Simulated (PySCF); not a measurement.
Si(H)(Me)(Vi)(NMe2), C5H13NSi, SMILES CN([SiH](C=C)C)C, GFN2-xTB optimised geometry.

```
20

Si    -0.70     0.22     0.00
C     -1.53    -0.64    -1.49
C     -1.22    -0.60     1.61
C     -2.15    -1.53     1.74
N      1.02     0.22     0.00
C      1.76     1.04    -0.93
C      1.80    -0.89     0.49
H     -1.08     1.65     0.00
H     -2.61    -0.54    -1.46
H     -1.30    -1.71    -1.51
H     -1.19    -0.22    -2.42
H     -0.71    -0.26     2.51
H     -2.43    -1.96     2.69
H     -2.70    -1.90     0.88
H      2.04     0.49    -1.83
H      1.16     1.90    -1.22
H      2.68     1.40    -0.46
H      2.70    -0.52     1.00
H      2.12    -1.55    -0.33
H      1.21    -1.47     1.19
```

Density from PBE0/def2-SVP in PySCF at that geometry.

Minimum of the electron density along straight lines between bonded atoms, close to the bond critical point (lines longer than 1.1 times the sum of covalent radii, or with two minima, are not listed):

```tsv
bond	length / Å	ρ at the minimum / e bohr⁻³	∇²ρ there / e bohr⁻⁵	position (fraction from the first atom)
Si1–C2	1.909	0.110	0.31	0.38
Si1–C3	1.885	0.113	0.35	0.38
C3–C4	1.323	0.344	-0.92	0.49
Si1–N5	1.727	0.122	…	0.40
N5–C6	1.440	0.274	-0.79	0.61
N5–C7	1.442	0.273	-0.78	0.61
Si1–H8	1.473	0.116	0.32	0.49
C2–H9	1.086	0.271	-0.96	0.62
C2–H10	1.087	0.270	-0.96	0.62
C2–H11	1.087	0.270	-0.96	0.62
C3–H12	1.084	0.277	-1.03	0.63
C4–H13	1.080	0.282	-1.08	0.63
C4–H14	1.078	0.284	-1.09	0.63
C6–H15	1.098	0.274	-0.99	0.62
C6–H16	1.086	0.281	-1.06	0.63
C6–H17	1.094	0.277	-1.02	0.63
C7–H18	1.095	0.276	-1.01	0.63
C7–H19	1.098	0.274	-0.99	0.62
C7–H20	1.087	0.281	-1.07	0.63
```

**Question.** Some entries are withheld; supply them.

**Answer.** 
- Si1–N5, ∇²ρ there / e bohr⁻⁵: 0.73
